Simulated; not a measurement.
Consider the energy of the reaction as written. Reaction: S (Fddd) + Se (P3₁21) + 2 In (I4/mmm) → cell A. Negative: the products are lower in energy.

Cell A: a slab of composition In2SeS, 4 atoms, hexagonal cell of 3.94 Å (13.4 Å²), symmetry P3m1 within 0.02 Å, 5.3 Å thick under 16 Å of vacuum, in-plane vectors held at the given values, so it may be strained; planes from bottom to top: Se | In × 2 | S, its two faces unlike (dipole correction applied); a model cell; spin state with PBE: run without spin, k-point mesh 9×9×1.
```
In2SSe
1.0
    3.94069     0.00000     0.00000
   -1.97034     3.41273     0.00000
    0.00000     0.00000    21.18195
In Se S
2 1 1
Direct
  0.66667   0.33333   0.43784
  0.66667   0.33333   0.56986
  0.33333   0.66667   0.37447
  0.33333   0.66667   0.62444
```

Reference: S (Fddd), 32 atoms in the cell, k-point mesh 4×4×4 on the run's own vectors. Conventional cell: a = 10.321 Å, b = 12.692 Å, c = 24.375 Å, α = β = γ = 90.00°.

Reference: Se (P3₁21), 3 atoms in the cell, k-point mesh 12×12×8 on the run's own vectors. Conventional cell: a = b = 4.066 Å, c = 5.131 Å, α = β = 90.00°, γ = 120.00°.

Reference: In (I4/mmm), 1 atom in the cell, k-point mesh 24×24×24 on the run's own vectors. Conventional cell: a = b = 3.374 Å, c = 4.582 Å, α = β = γ = 90.00°.

Plane-wave PAW calculations with the program, its default PAW set, cutoff 420 eV, 500 eV for r2SCAN. The structures are at rest with PBE+D3(BJ), within the held lattices; other levels are single points on them. HSE06 runs on coarser k-point meshes, mended by the PBE difference between the two meshes. Some cells are metallic or hold partly filled levels, where a hybrid on a coarse mesh is less sure. Neutral cells; Fermi-Dirac smearing of at most 0.10 eV in the solids, energies taken to zero width. The lattices are those relaxed with PBE+D3(BJ) or held as stated, so at other levels the solids can be strained, which adds to the spread. Larger cells are relaxed from a start prepared with the learned potential CHGNet, on a coarser mesh till forces fall under 0.03 eV/Å, which some starts already meet. A dispersion term (D3(BJ), or D4 for r2SCAN) was computed beside these levels and is taken off wherever the name lacks it. The PAW files were made for PBE and serve at the other functionals too. Space groups of crystals are read within 0.01 Å. Static lattices, no vibrational contributions. The structures are the rest points that the relaxations reached, not proven lowest. The runs are scalar-relativistic, without spin-orbit coupling. No correction for cell size. Cell A has symmetry P3m1 within 0.02 Å and got no random move, so less symmetric positions, which may lie lower, weren't tried.

Q: Predict the value from r2SCAN+D4.

A: -2.57 eV, for S (Fddd) + Se (P3₁21) + 2 In (I4/mmm) → cell A.

Q: How does the value move with the functional?

A: 
```json
[
 {"Functional": "PBE", "value (eV)": "-2.16", "less r2SCAN+D4": "0.41"},
 {"Functional": "PBE+D3(BJ)", "value (eV)": "-1.76", "less r2SCAN+D4": "0.81"},
 {"Functional": "r2SCAN", "value (eV)": "-2.74", "less r2SCAN+D4": "-0.17"},
 {"Functional": "HSE06", "value (eV)": "-2.63", "less r2SCAN+D4": "-0.06"}
]
```

The levels shown span 0.98 eV, from r2SCAN (-2.74) to PBE+D3(BJ) (-1.76).
